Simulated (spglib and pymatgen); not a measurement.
## Sr11(MgSi5)2: a form to analyse

```cif
data_Mg4Si20Sr22
_chemical_formula_sum 'Sr22 Mg4 Si20'
_space_group_name_H-M_alt 'C2/m'
_space_group_IT_number 12
_space_group_name_Hall '-C 2y'
_cell_length_a 19.73815
_cell_length_b 4.76113
_cell_length_c 14.90265
_cell_angle_alpha 90.000
_cell_angle_beta 112.195
_cell_angle_gamma 90.000
loop_
_atom_site_label
_atom_site_type_symbol
_atom_site_symmetry_multiplicity
_atom_site_Wyckoff_symbol
_atom_site_fract_x
_atom_site_fract_y
_atom_site_fract_z
_atom_site_occupancy
Sr1 Sr 4 i 0.20640 0.00000 0.37820 1
Sr2 Sr 4 i 0.01710 0.00000 0.80380 1
Sr3 Sr 4 i 0.35620 0.00000 0.28270 1
Sr4 Sr 4 i 0.42860 0.00000 0.55850 1
Sr5 Sr 4 i 0.15740 0.00000 0.10430 1
Sr6 Sr 2 b 0.00000 0.50000 0.00000 1
Mg1 Mg 4 i 0.28050 0.50000 0.08270 1
Si1 Si 4 i 0.16910 0.00000 0.57930 1
Si2 Si 4 i 0.11140 0.50000 0.23650 1
Si3 Si 4 i 0.24010 0.50000 0.25330 1
Si4 Si 4 i 0.04560 0.00000 0.58400 1
Si5 Si 4 i 0.35740 0.00000 0.06980 1
```

Problem. Which lines does a powder of this crystal give with Mo Kα radiation (λ = 0.71073 Å)?

Solution. Simulated powder pattern, Mo Kα, λ = 0.71073 Å (kinematic, ideal powder, no thermal factors, no anomalous dispersion; the 30 strongest lines at most, above 1 %, up to 2θ = 45°):

```
2θ (°)  d (Å)  I/Imax (%)                hkl
------  -----  ----------  -----------------
9.06    4.501          22           (-1 1 1)
11.10   3.674          15     (-3 1 2)+(112)
11.33   3.599          28              (203)
12.33   3.308          24           (-3 1 3)
12.43   3.282          20     (-6 0 2)+(402)
12.58   3.243          17           (-6 0 1)
13.12   3.110          20              (113)
13.49   3.026          73           (-5 1 1)
13.54   3.015         100     (312)+(-5 1 2)
14.08   2.899          43              (510)
14.09   2.897          90  (-3 1 4)+(-1 1 4)
14.10   2.895          57           (-4 0 5)
14.14   2.887          15     (204)+(-6 0 4)
15.45   2.643          61     (114)+(-5 1 4)
17.11   2.389          26  (-7 1 3)+(-7 1 1)
17.17   2.381          71              (020)
17.33   2.358          19     (-8 0 4)+(404)
19.23   2.128          20              (801)
20.62   1.985          13     (223)+(-9 1 2)
20.90   1.959          14    (802)+(-10 0 2)
21.81   1.878          15           (-1 1 7)
22.29   1.839          33           (-4 2 5)
24.49   1.675          15     (-8 2 4)+(424)
24.67   1.663          28    (-11 1 2)+(912)
25.89   1.587          17              (821)
26.87   1.529          17           (-7 1 9)
27.17   1.513          13    (822)+(-10 2 2)
27.98   1.470          13     (332)+(-5 3 2)
28.26   1.456          19     (-3 3 4)+(530)
28.67   1.436          14    (426)+(-10 2 6)
```

Structure: Materials Project mp-573908, relaxed with DFT. (spglib and pymatgen; tolerance 0.01 Å.)
